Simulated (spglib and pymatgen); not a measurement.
KNaLaTaO5: a form to analyse

A powder of KNaLaTaO$_{5}$ is tetragonal.

Simulated powder pattern, Mo Kα, λ = 0.71073 Å (kinematic, ideal powder, no thermal factors, no anomalous dispersion; the 18 strongest lines at most, above 1 %, up to 2θ = 45°):

```json
[
 {"2θ (°)": "4.87", "I/Imax (%)": "25"},
 {"2θ (°)": "8.50", "I/Imax (%)": "66"},
 {"2θ (°)": "11.00", "I/Imax (%)": "15"},
 {"2θ (°)": "13.88", "I/Imax (%)": "100"},
 {"2θ (°)": "13.96", "I/Imax (%)": "41"},
 {"2θ (°)": "16.24", "I/Imax (%)": "11"},
 {"2θ (°)": "16.37", "I/Imax (%)": "23"},
 {"2θ (°)": "19.58", "I/Imax (%)": "11"},
 {"2θ (°)": "19.79", "I/Imax (%)": "31"},
 {"2θ (°)": "21.48", "I/Imax (%)": "11"},
 {"2θ (°)": "24.13", "I/Imax (%)": "28"},
 {"2θ (°)": "24.26", "I/Imax (%)": "45"},
 {"2θ (°)": "27.98", "I/Imax (%)": "15"},
 {"2θ (°)": "31.22", "I/Imax (%)": "11"},
 {"2θ (°)": "31.50", "I/Imax (%)": "11"},
 {"2θ (°)": "37.24", "I/Imax (%)": "12"},
 {"2θ (°)": "37.39", "I/Imax (%)": "14"},
 {"2θ (°)": "37.48", "I/Imax (%)": "12"}
]
```

Question: Index the lines and give the lattice centring and cell parameters.

Answer: Centring P, a = 5.849 Å, b = 5.849 Å, c = 8.360 Å, α = 90.00°, β = 90.00°, γ = 90.00°. Lines: 4.87° (001), 8.50° (101), 11.00° (111), 13.88° (112), 13.96° (200), 16.24° (103), 16.37° (211), 19.58° (004), 19.79° (220), 21.48° (213), 24.13° (204), 24.26° (312), 27.98° (224), 31.22° (116), 31.50° (332), 37.24° (316), 37.39° (424), 37.48° (512). The structure behind the pattern has space group P4/nmm, origin choice 1 (No. 129); the lines alone need not fix it.

Coordinates from mp-861868 of the Materials Project (computed, not measured). Analysis: spglib and pymatgen, 0.01 Å.
